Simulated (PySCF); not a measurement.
Gas-phase reaction: ethylsilane + C4H2 → SiH4 + 3 C2H2 (acetylene)

Method: PySCF energies (xtb for GFN2) plus ideal-gas RRHO corrections (1 bar). † marks an energy on the PBE0/def2-TZVP geometry and frequencies; other levels use their own. All species are closed-shell singlets. The harmonic model lacks anharmonicity and excited electronic states, which grow with temperature; levels with a mode under 35 cm⁻¹ are left out. Internal rotation in ethylsilane is treated as a harmonic vibration of one conformer, which makes the entropy rough.

```tsv
level	ΔE electronic, kJ	ΔH°(298 K), kJ	ΔS°(298 K), J/K	ΔG°(1600 K), kJ
BLYP/def2-TZVP†	302	271	261	-147
GFN2-xTB	329	298	257	-115
M06-2X/def2-TZVP†	338	307	261	-111
PBE/def2-SVP	398	369	260	-47
PBE0/def2-SVP†	407	376	261	-42
LDA/def2-TZVP†	448	417	261	-1
```
ΔH° is lowest at BLYP/def2-TZVP† and highest at LDA/def2-TZVP†. No reference value is set beside these.
